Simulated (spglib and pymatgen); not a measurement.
YbB$_{12}$ structure problem

Data:

```
CELL_PARAMETERS angstrom
      0.00000     3.75032     3.75032
      3.75032     0.00000     3.75032
      3.75032     3.75032     0.00000
ATOMIC_POSITIONS crystal
  Yb 0.00000 0.00000 0.00000
  B  0.50000 0.50000 0.83630
  B  0.50000 0.50000 0.16370
  B  0.83630 0.16370 0.50000
  B  0.16370 0.83630 0.50000
  B  0.83630 0.50000 0.50000
  B  0.16370 0.50000 0.50000
  B  0.50000 0.83630 0.16370
  B  0.50000 0.16370 0.83630
  B  0.50000 0.83630 0.50000
  B  0.50000 0.16370 0.50000
  B  0.16370 0.50000 0.83630
  B  0.83630 0.50000 0.16370
```

Determine the space group and list the independent atoms.

Cubic, point group m-3m, Pearson symbol cF52; the primitive cell holds 13 atoms. Sites, in one of the equivalent choices of origin:

Space group Fm-3m (No. 225); a = b = c = 7.5006 Å, α = β = γ = 90.00°

```tsv
atom	site	symmetry	x	y	z
Yb	4a	m-3m	0.0000	0.0000	0.0000
B	48i	m.m2	0.1682	0.1682	0.5000
```

Structure: Materials Project mp-1103888, relaxed with DFT. Worked out with spglib and pymatgen to 0.01 Å.
